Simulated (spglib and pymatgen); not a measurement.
```yaml
crystal:
  lattice:
    - [0.00000, 3.97375, 3.97375]
    - [3.97375, 0.00000, 3.97375]
    - [3.97375, 3.97375, 0.00000]
  atoms:
    - { symbol: Ce, position: [0.00000, 0.00000, 0.00000] }
    - { symbol: Ce, position: [0.25000, 0.25000, 0.25000] }
    - { symbol: Al, position: [0.62500, 0.62500, 0.62500] }
    - { symbol: Al, position: [0.12500, 0.62500, 0.62500] }
    - { symbol: Al, position: [0.62500, 0.62500, 0.12500] }
    - { symbol: Al, position: [0.62500, 0.12500, 0.62500] }
```

Task: Compute the reciprocal basis b1, b2, b3 (a_i·b_j = 2π δ_ij).

Result: rows in 1/Å:
```
-0.7906   0.7906   0.7906
 0.7906  -0.7906   0.7906
 0.7906   0.7906  -0.7906
```

Zone volume 1.977 Å⁻³.

Task: Reduce the Γ-centred 6×6×6 Monkhorst–Pack mesh by symmetry and time reversal: how many points are left?

Result: 16 of 216.

Coordinates from mp-2088 of the Materials Project (computed, not measured). (spglib and pymatgen; tolerance 0.01 Å.)
